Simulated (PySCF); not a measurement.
Gas-phase reaction: 2 CH₃SiCl₃ + CH₃SiH ⇌ 3 SiH₂Cl₂ + C₃H₄ (propyne)

Energies from PySCF, thermal terms from the rigid-rotor harmonic-oscillator model, ideal gas at 1 bar. † marks an energy on the PBE0/def2-TZVP geometry and frequencies; other levels use their own. MP2 and CCSD(T) freeze the core. All species are closed-shell singlets. CH₃SiH: computed as isolated molecules; such fragments, hydroxides, amides, oligomers or adducts are transient or little studied in the gas. MP2 isn't extrapolated to the basis-set limit; its ΔH°(298 K) is 164.7 kJ in def2-SVP and 170.9 kJ in def2-TZVPP. CCSD(T) isn't extrapolated to the basis-set limit. The harmonic model lacks anharmonicity and excited electronic states, which grow with temperature; levels with a mode under 35 cm⁻¹ are left out. Internal rotation in CH₃SiCl₃, CH₃SiH is treated as a harmonic vibration of one conformer, which makes the entropy rough.

```
level               ΔE electronic, kJ  ΔH°(298 K), kJ  ΔS°(298 K), J/K  ΔG°(1800 K), kJ
------------------  -----------------  --------------  ---------------  ---------------
CCSD(T)/def2-SVP†                 192             164              147              -79
HF/def2-TZVP†                     134             106              147             -137
MP2/def2-SVP†                     192             165              147              -78
PBE0/def2-QZVP†                   213             186              147              -57
PBE0/def2-SVP†                    232             205              147              -38
PBE0/def2-TZVP                    213             185              147              -58
ωB97M-V/def2-TZVP†                219             192              147              -51
ωB97X-V/def2-TZVP†                208             180              147              -63
```
ΔH° is lowest at HF/def2-TZVP† and highest at PBE0/def2-SVP†. No reference value is set beside these.
